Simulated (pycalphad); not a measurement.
**Mg-Li-Al at 302 °C**

CALPHAD calculation (pycalphad, COST 507 light-alloy database (1999)), 1 atm. The data set is of 1999 and partly superseded. Phase fractions are per mole of atoms.

Question: What is the equilibrium state of Mg-3.337Li-20.59Al (at.%)?

Answer: hcp 0.620 (2.5 Li, 7.4 Al at.%); ALMG_GAMMA 0.343 (no Li, 41.2 Al at.%); ALLI 0.037 (48.6 Li, 50.6 Al at.%).

Question: What is the equilibrium state of Mg-22.16Li-6.474Al (at.%)?

Answer: hcp 0.864 (17.7 Li, 0.77 Al at.%); ALLI 0.136 (50.1 Li, 42.6 Al at.%).

Question: What is the equilibrium state of Mg-22.16Li-28.43Al (at.%)?

Answer: hcp 0.497 (2.5 Li, 7.4 Al at.%); ALLI 0.431 (48.6 Li, 50.6 Al at.%); ALMG_GAMMA 0.072 (no Li, 41.2 Al at.%).

Question: What is the equilibrium state of Mg-15.88Li-0.2Al (at.%)?

Answer: hcp 1.000 (15.9 Li, 0.20 Al at.%).

Database names, with the compositions (at.%) that they take in these runs: ALLI: Al 43-51 Li 49 Mg 1-7; ALMG_GAMMA: Mg 59 Al 41. An entry "none" or "no" means that the model of the phase leaves that element out.
